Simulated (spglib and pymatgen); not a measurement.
MgV2O6 in Amm2

Space group Amm2 (No. 38); a = 5.224 Å, b = 5.461 Å, c = 9.888 Å, α = 90.00°, β = 90.00°, γ = 90.00°

```tsv
atom	site	symmetry	x	y	z
Mg	2a	mm2	0.0000	0.0000	0.5688
V	2b	mm2	0.5000	0.5000	0.5602
V	2a	mm2	0.0000	0.0000	0.9392
O	8f	1	0.2412	0.2248	0.0027
O	2b	mm2	0.5000	0.5000	0.7228
O	2a	mm2	0.0000	0.0000	0.7702
```

In the conventional cell, repeated periodically, the V atom at (0.0000, 0.0000, 0.9392) of the first cell is replaced by Sc; no atom relaxes.

**Question.** Which space group has the crystal after this change?

**Answer.** Orthorhombic, point group mm2 (order 4, from 4), Pearson symbol oP18. Sites in one of the equivalent settings:

Space group Pmm2 (No. 25); a = 5.2244 Å, b = 5.4612 Å, c = 9.8878 Å, α = β = γ = 90.00°

```csv
atom,site,symmetry,x,y,z
Mg,1b,mm2,0.0000,0.5000,0.0688
V,1c,mm2,0.5000,0.0000,0.0602
V,1b,mm2,0.0000,0.5000,0.4392
O,4i,1,0.2412,0.2248,0.0027
O,1c,mm2,0.5000,0.0000,0.2228
O,1b,mm2,0.0000,0.5000,0.2702
Mg,1a,mm2,0.0000,0.0000,0.5688
V,1d,mm2,0.5000,0.5000,0.5602
Sc,1a,mm2,0.0000,0.0000,0.9392
O,4i,1,0.2412,0.2752,0.5027
O,1d,mm2,0.5000,0.5000,0.7228
O,1a,mm2,0.0000,0.0000,0.7702
```

Structure: Materials Project mp-1401601, relaxed with DFT. Worked out with spglib and pymatgen to 0.01 Å.
